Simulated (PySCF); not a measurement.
Gas-phase reaction: TiCl4.NH3 = TiCl4 + H + NH2

Computed with PySCF (xtb for GFN2) and rigid-rotor harmonic-oscillator thermochemistry at 1 bar. † marks an energy on the PBE0/def2-TZVP geometry and frequencies; other levels use their own. Open shells (unrestricted): H (multiplicity 2), NH2 (multiplicity 2); the rest are closed-shell singlets. GFN2 has no spin-polarisation term. Adducts (TiCl4.NH3) have no counterpoise correction, and HF, PBE, BLYP, B3LYP and PBE0 lack dispersion. TiCl4.NH3: computed as isolated molecules; such fragments, hydroxides, amides, oligomers or adducts are transient or little studied in the gas.

LDA/def2-TZVP† gives ΔH°(298 K) = 596 kJ.

Question: What do r2SCAN/def2-TZVP†, GFN2-xTB, M06-2X/def2-TZVP† give?

Answer: r2SCAN/def2-TZVP†: 493 kJ; GFN2-xTB: 677 kJ; M06-2X/def2-TZVP†: 523 kJ. For scale, ΔH°(298 K) is 596 kJ at this level, 515 kJ at ωB97M-V/def2-TZVP†, and runs from 361 to 677 kJ over the 19 levels computed.
